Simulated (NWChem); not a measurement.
Species: C2H3AlFNO; SMILES [N]([Al]([F])[CH3])=C=O

```xyz
9

Al    -0.0520     0.9009    -0.0022
F     -1.5735     1.5712     0.0013
C      1.5364     1.9949     0.0007
H      2.2144     1.7086    -0.8196
H      2.0992     1.8575     0.9388
H      1.3032     3.0653    -0.1009
N      0.0011    -0.8712    -0.0019
C     -0.0031    -2.0725    -0.0003
O      0.0017    -3.2401     0.0012
```
Atoms are numbered in this order, from 1.

Results from NWChem. Geometry: optimised at PBE0/def2-SVP. Total energies compare along this basis series because the functional is fixed.

```tsv
level	basis functions	energy (Ha)	highest occupied level (eV)	orbital gap (eV)	dipole (D)
PBE0/cc-pVDZ	103	-549.9752	-8.50	7.75	2.73
PBE0/aug-cc-pVDZ	169	-550.0041	-8.73	7.79	2.88
PBE0/cc-pVTZ	226	-550.0951	-8.67	7.90	2.74
```
